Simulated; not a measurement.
The lowest singlet and triplet of C2H2 (SMILES [C]=C); geometries from B3LYP-D3(BJ)/def2-TZVP, each state relaxed from the structure named, with no frequency check.
Singlet (charge 0, multiplicity 1):
```tsv
atom	x (Å)	y (Å)	z (Å)
C	0.8163	-0.0092	-0.0001
C	-0.4744	0.0053	0.0000
H	-1.0152	0.9487	-0.0006
H	-1.0362	-0.9257	0.0008
```
Triplet (charge 0, multiplicity 3):
```xyz
4

C      0.829    -0.009     0.000
C     -0.480     0.005     0.000
H     -1.036     0.945    -0.001
H     -1.057    -0.921     0.000
```

A positive gap puts the triplet lower; no zero-point energy. R- takes a restricted singlet. The triplet is unrestricted in single-reference levels.

Cores are frozen in the correlated methods.

Run with an electronic-structure code (Gaussian basis) for Hartree–Fock, density functionals and correlated methods. Values without a source in brackets are computed.

**Question.** One of these levels gives -192.1 kJ/mol for the gap E(singlet) − E(triplet), adiabatic. Which?
(A) R-SCS-MP2/cc-pVDZ
(B) R-SCS-MP2/cc-pVQZ
(C) R-BHLYP/def2-TZVPP

**Answer.** C, R-BHLYP/def2-TZVPP. The others give -214.3 (R-SCS-MP2/cc-pVDZ), -247.9 (R-SCS-MP2/cc-pVQZ)

Doubts at one or more of the structures used: a restricted determinant that unrestricted orbitals would lower (R-SCS-MP2/cc-pVDZ, R-SCS-MP2/cc-pVQZ); a spin-contaminated determinant (R-SCS-MP2/cc-pVDZ, R-SCS-MP2/cc-pVQZ).

The program is an electronic-structure code.
